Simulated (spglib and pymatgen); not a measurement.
Simulated powder pattern, Cu Kα, λ = 1.54184 Å (kinematic, ideal powder, no thermal factors, no anomalous dispersion; the 14 strongest lines at most, above 1 %, up to 2θ = 90°):

```tsv
2θ (°)	I/Imax (%)
34.37	100
34.59	92
34.68	92
40.59	82
40.72	81
40.94	89
40.97	90
40.99	92
41.09	92
41.29	93
41.36	92
41.61	87
41.65	87
41.94	80
```

Q: Pick the candidate that matches the pattern.
A. Zr3(V2Fe)2, P-1 (No. 2), a = 5.0846 Å, b = 5.1034 Å, c = 12.7044 Å, α = 89.03°, β = 88.50°, γ = 61.03°
B. Zr5FeSb3, P6₃/mcm (No. 193), a = b = 8.6735 Å, c = 5.7990 Å, α = β = 90.00°, γ = 120.00°
C. Zr4Fe2N, Fd-3m, origin choice 1 (No. 227), a = b = c = 12.2064 Å, α = β = γ = 90.00°
D. Zr3V3C, Fd-3m, origin choice 1 (No. 227), a = b = c = 12.2526 Å, α = β = γ = 90.00°

A: A, Zr3(V2Fe)2, P-1 (No. 2), a = 5.0846 Å, b = 5.1034 Å, c = 12.7044 Å, α = 89.03°, β = 88.50°, γ = 61.03°

Other candidates: Zr5FeSb3, DFT-relaxed, Materials Project mp-1189764; Zr3V3C, DFT-relaxed, Materials Project mp-505573; Zr4Fe2N, DFT-relaxed, Materials Project mp-1193097.

Structure: Materials Project mp-1215874, relaxed with DFT. (spglib and pymatgen; tolerance 0.01 Å.)
